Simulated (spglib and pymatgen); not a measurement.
# Ca$_{5}$(GaSb$_{3}$)$_{2}$ in Pbam

```cif
data_Ca10Ga4Sb12
_chemical_formula_sum 'Ca10 Ga4 Sb12'
_space_group_name_H-M_alt 'Pbam'
_space_group_IT_number 55
_space_group_name_Hall '-P 2 2ab'
_cell_length_a 12.15409
_cell_length_b 14.05104
_cell_length_c 4.46869
_cell_angle_alpha 90.000
_cell_angle_beta 90.000
_cell_angle_gamma 90.000
loop_
_atom_site_label
_atom_site_type_symbol
_atom_site_symmetry_multiplicity
_atom_site_Wyckoff_symbol
_atom_site_fract_x
_atom_site_fract_y
_atom_site_fract_z
_atom_site_occupancy
Ca1 Ca 4 h 0.17251 0.01555 0.50000 1
Ca2 Ca 2 d 0.00000 0.50000 0.50000 1
Ca3 Ca 4 h 0.40821 0.24770 0.50000 1
Ga1 Ga 4 g 0.16998 0.21123 0.00000 1
Sb1 Sb 4 g 0.47619 0.40025 0.00000 1
Sb2 Sb 4 h 0.16175 0.32118 0.50000 1
Sb3 Sb 4 g 0.34395 0.09257 0.00000 1
```

**Question.** Decompose the zone-centre vibrations into irreducible representations and say which are IR or Raman active.

**Answer.** Point group mmm, 26 atoms in the primitive cell, 78 modes. Γ = 12Ag + 12B1g + 6B2g + 6B3g + 7Au + 7B1u + 14B2u + 14B3u. Acoustic: B1u + B2u + B3u. IR active: 6B1u + 13B2u + 13B3u. Raman active: 12Ag + 12B1g + 6B2g + 6B3g. Silent: 7Au. (Labels as in phonopy's character tables, standard setting.)

The structure is the DFT-relaxed one (GGA, GGA+U or r2SCAN) of Materials Project entry mp-17985. By spglib and pymatgen, symprec 0.01 Å.
